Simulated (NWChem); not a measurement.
```json
[
 {"": "A", "SMILES": "CC[Se]Cl", "formula": "C2H5ClSe", "geometry optimised at": "PBE0/def2-SVP"},
 {"": "B", "SMILES": "[Te]=[Ge]", "formula": "GeTe, singlet", "geometry optimised at": "PBE0/def2-SVP"},
 {"": "C", "SMILES": "F[Se](F)(F)F", "formula": "SeF4", "geometry optimised at": "PBE0/def2-SVP"},
 {"": "D", "SMILES": "[Se]=[Ge]", "formula": "GeSe, singlet", "geometry optimised at": "PBE0/def2-SVP"}
]
```

**Question.** Rank by vertical ionisation energy (ΔSCF), lowest first, as NWChem gives it at PBE/def2-SVP; def2 core potentials past Kr. Flexible species stand in one conformer each, which need not be the lowest.

**Answer.** A (8.48 eV), B (9.18 eV), D (9.86 eV), C (12.22 eV)
